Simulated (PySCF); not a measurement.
Zr(OH)3(NH2) (H₅NO₃Zr), SMILES [NH2][Zr]([OH])([OH])[OH], multiplicity 1.

Coordinates come from a B3LYP-D3(BJ)/def2-SVP optimisation. The spin state was assumed, not searched. The structure was generated by enumeration; whether it is a known compound was not checked. The def2 effective core potentials stand for the cores of Zr; spin–orbit coupling is left out. One conformer was computed; it need not be the lowest.

Two levels are set side by side: TDDFT-PBE/def2-SVPD (PySCF) and TDDFT-B3LYP/def2-SVPD (PySCF). Vertical, same geometry. The lowest singlet is HOMO→LUMO 99 % with PBE and HOMO→LUMO+1 99 % with the other functional; states are paired by order. Differences are taken from unrounded values.

```csv
quantity,TDDFT-PBE
lowest singlet excitation (eV),4.85
lowest triplet excitation (TDA) (eV),4.74
```

Question: These are the TDDFT-PBE values. What does TDDFT-B3LYP give? (Estimate from the structure and the level; the computed values follow.)

Answer: 
```
quantity                              TDDFT-B3LYP  TDDFT-PBE minus TDDFT-B3LYP
------------------------------------  -----------  ---------------------------
lowest singlet excitation (eV)               5.38                        -0.53
lowest triplet excitation (TDA) (eV)         5.26                        -0.53
```

A lower first singlet is the usual sign of a functional without exact exchange. Differences between two approximate levels are no errors against the true value.

Rough cost on one machine, each run with all the roots and properties that it gave: TDDFT-B3LYP against TDDFT-PBE about 5 times.
